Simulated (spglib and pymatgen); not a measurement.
# Tb5(SiSb)2 in Cmce

Space group Cmce (No. 64); a = 15.150 Å, b = 7.876 Å, c = 7.903 Å, α = β = γ = 90.00°

| atom | site | symmetry | x | y | z |
|---|---|---|---|---|---|
| Tb | 16g | 1 | 0.1263 | 0.3330 | 0.1666 |
| Tb | 4a | 2/m.. | 0.0000 | 0.0000 | 0.0000 |
| Si | 8f | m.. | 0.0000 | 0.1304 | 0.3706 |
| Sb | 8d | 2.. | 0.2052 | 0.0000 | 0.0000 |

### Question
Describe the stacking of atomic layers parallel to (100) and the surface mesh of an ideal cut.

### Answer
Surface mesh 7.876 Å × 7.903 Å, angle 90.0°, area 62.24 Å². The stacking repeats (up to a lateral shift) every 7.575 Å. Layers (atoms within 0.1 Å grouped), per mesh:

| layer | height (Å) | atoms | gap to next (Å) |
|---|---|---|---|
| 1 | 0.00 | Tb4 | 1.20 |
| 2 | 1.20 | Sb2 | 1.36 |
| 3 | 2.55 | Sb2 | 1.20 |
| 4 | 3.75 | Tb4 | 1.91 |
| 5 | 5.66 | Si4 Tb2 | 1.91 |

Coordinates from mp-1208415 of the Materials Project (computed, not measured). Analysis: spglib and pymatgen, 0.01 Å.
